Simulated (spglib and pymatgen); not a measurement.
```yaml
crystal:
  lattice:
    - [10.37991, 0.00000, 0.00000]
    - [-5.18996, 8.98927, 0.00000]
    - [0.00000, 0.00000, 6.10403]
  atoms:
    - { symbol: Tb, position: [0.77920, 0.13483, 0.25633] }
    - { symbol: Tb, position: [0.64437, 0.77920, 0.75633] }
    - { symbol: Tb, position: [0.86517, 0.64437, 0.25633] }
    - { symbol: Tb, position: [0.22080, 0.86517, 0.75633] }
    - { symbol: Tb, position: [0.35563, 0.22080, 0.25633] }
    - { symbol: Tb, position: [0.13483, 0.35563, 0.75633] }
    - { symbol: Cu, position: [0.00000, 0.00000, 0.20772] }
    - { symbol: Cu, position: [0.00000, 0.00000, 0.70772] }
    - { symbol: Ge, position: [0.33333, 0.66667, 0.33884] }
    - { symbol: Ge, position: [0.66667, 0.33333, 0.83884] }
    - { symbol: Se, position: [0.73827, 0.83960, 0.22538] }
    - { symbol: Se, position: [0.89867, 0.73827, 0.72538] }
    - { symbol: Se, position: [0.16040, 0.89867, 0.22538] }
    - { symbol: Se, position: [0.26173, 0.16040, 0.72538] }
    - { symbol: Se, position: [0.10133, 0.26173, 0.22538] }
    - { symbol: Se, position: [0.83960, 0.10133, 0.72538] }
    - { symbol: Se, position: [0.33333, 0.66667, 0.95176] }
    - { symbol: Se, position: [0.66667, 0.33333, 0.45176] }
    - { symbol: Se, position: [0.51813, 0.09321, 0.00461] }
    - { symbol: Se, position: [0.42492, 0.51813, 0.50461] }
    - { symbol: Se, position: [0.90679, 0.42492, 0.00461] }
    - { symbol: Se, position: [0.48187, 0.90679, 0.50461] }
    - { symbol: Se, position: [0.57508, 0.48187, 0.00461] }
    - { symbol: Se, position: [0.09321, 0.57508, 0.50461] }
```

Convert this structure to an XYZ file.


```xyz
24
Lattice="10.3799 0.0000 0.0000 -5.1900 8.9893 0.0000 0.0000 0.0000 6.1040" Properties=species:S:1:pos:R:3 pbc="T T T"
Tb     7.3883     1.2120     1.5646
Tb     2.6445     7.0044     4.6167
Tb     5.6361     5.7924     1.5646
Tb    -2.1983     7.7772     4.6167
Tb     2.5455     1.9848     1.5646
Tb    -0.4462     3.1969     4.6167
Cu     0.0000     0.0000     1.2679
Cu     0.0000     0.0000     4.3199
Ge     0.0000     5.9928     2.0683
Ge     5.1900     2.9964     5.1203
Se     3.3057     7.5474     1.3757
Se     5.4965     6.6365     4.4277
Se    -2.9991     8.0784     1.3757
Se     1.8843     1.4419     4.4277
Se    -0.3066     2.3528     1.3757
Se     8.1891     0.9109     4.4277
Se     0.0000     5.9928     5.8096
Se     5.1900     2.9964     2.7576
Se     4.8944     0.8379     0.0281
Se     1.7216     4.6576     3.0802
Se     7.2071     3.8197     0.0281
Se     0.2956     8.1514     3.0802
Se     3.4684     4.3317     0.0281
Se    -2.0171     5.1695     3.0802
```

The structure is the DFT-relaxed one (GGA, GGA+U or r2SCAN) of Materials Project entry mp-567428. By spglib and pymatgen, symprec 0.01 Å.
